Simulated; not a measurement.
Worked example: self-consistent single point of SrCl2 (I4mm, 3 atoms in the cell) in the unnamed code.

Level of theory: PBE (plane waves, PAW; the unnamed code).

The change in words: lattice scaled by 0.98; kpoints.mp_grid.grid: 6 6 6 → 16 16 16. Reference geometry:
```xyz
3
Lattice="0.0000 3.5074 3.5074 3.5074 0.0000 3.5074 3.5074 3.5074 0.0000" Properties=species:S:1:pos:R:3 pbc="T T T"
Sr     0.0000     0.0000     0.0500
Cl     1.7537     1.7537     1.7537
Cl     5.2612     5.2612     5.2612
```

Reference input (self-consistent single point, DFT, PBE, plane waves, default PAW files): basis.ecutwfc = 30.9 Ry; kpoints.mp_grid.grid = 6 6 6; hamiltonian.xc = pbe; hamiltonian.pseudopotentials = {kind: paw} (the program's default PAW files); scf.occupations.method = fermi_dirac; scf.occupations.width = 0.0007 Ry. This run's input differs from it in these lines:

Input for the unnamed code:
```diff
@@ -2,5 +2,5 @@
   lattice:
-    - [0.000000, 3.507450, 3.507450]
-    - [3.507450, 0.000000, 3.507450]
-    - [3.507450, 3.507450, 0.000000]
+    - [0.000000, 3.437301, 3.437301]
+    - [3.437301, 0.000000, 3.437301]
+    - [3.437301, 3.437301, 0.000000]
   atoms:
@@ -13,3 +13,3 @@
   mp_grid:
-    grid: [6, 6, 6]
+    grid: [16, 16, 16]
 hamiltonian:
```

The program printed (abridged):

```
SCF iter   1: F=—  HF=-5710.676336 eV  |F-HF|=—  |Δ(HF+E_count)|=         —  Δρ=3.62e-4  dr2=4.22e-5  ethr=1.77e-3  ⟨swp⟩=10.0  Hψ=42029  notcnv=0
all-band conjugate gradients solve this SCF's bands
preconditioner: auto → none
SCF iter   2: F=—  HF=-5710.677711 eV  |F-HF|=—  |Δ(HF+E_count)|=   1.37e-3  Δρ=1.83e-4  dr2=1.02e-5  ethr=1.76e-7  ⟨swp⟩=3.9  Hψ=20281  notcnv=0
   [... lines left out ...]
SCF iter   4: F=-5710.677789 eV  HF=-5710.677789 eV  |F-HF|=1.25e-7  |Δ(HF+E_count)|=   1.81e-5  Δρ=1.19e-5  dr2=9.74e-8  ethr=5.57e-9  ⟨swp⟩=2.0  Hψ=10714  notcnv=0
iter 5 did not close the SCF: its close was put off for the readings that it lacked (scf_convergence_deferred on its scf_iter line)
SCF iter   5: F=-5710.677789 eV  HF=-5710.677789 eV  |F-HF|=1.24e-8  |Δ(HF+E_count)|=   1.55e-7  Δρ=4.57e-6  dr2=1.76e-8  ethr=4.06e-10  ⟨swp⟩=2.0  Hψ=8335  notcnv=0
SCF iter   6: F=-5710.677789 eV  HF=-5710.677789 eV  |F-HF|=5.37e-9  |Δ(HF+E_count)|=   1.23e-8  Δρ=2.52e-6  dr2=4.32e-9  ethr=7.32e-11  ⟨swp⟩=2.4  Hψ=19056  notcnv=0
SCF 1 converged in 6 iterations: F = -5710.677789 eV  dr2 = 4.32e-9
Free energy (F): -5710.677789 eV
Internal energy: -5710.677789 eV  (E = F + TS)
E sigma→0 (E₀):  -5710.677789 eV
Fermi energy:    6.277438 eV
--- Forces (eV/Å), atoms counted from 1 ---
  atom   1  Sr    -0.00000000     0.00000000    -0.16375673
  atom   2  Cl    -0.00000000    -0.00000000     0.08188223
  atom   3  Cl     0.00000000     0.00000000     0.08188223
--- Stress (GPa, compression-positive) ---
        2.880683       0.000000       0.000000
        0.000000       2.880683       0.000000
        0.000000       0.000000       2.858109
  P = ⅓ Tr σ = 2.8732 GPa (28.732 kbar)
  The stress holds the Pulay correction. Without it, at fixed plane waves, as pw.x and ABINIT print it: P = 2.8711 GPa
```

The run converged in 6 iterations. Against the reference run the free energy goes up by 16.7 meV/atom, the pressure goes from 0.42 to 2.87 GPa, the largest force goes from 0.122 to 0.164 eV/Å and the gap on the mesh goes from 5.277 to 5.483 eV. The full log also holds: “iter 4 did not close the SCF: its close was put off for the readings that it lacked (scf_convergence_deferred on its scf_iter line)”.

The starting cell has typed, rounded lattice constants, without a prior relaxation at this level. Its lattice was rescaled by up to half a per cent. One atom was moved a little off its site on purpose. For this run, on top of that: lattice scaled by 0.98. The unnamed code's pressure includes its estimate of the finite-basis (Pulay) stress.
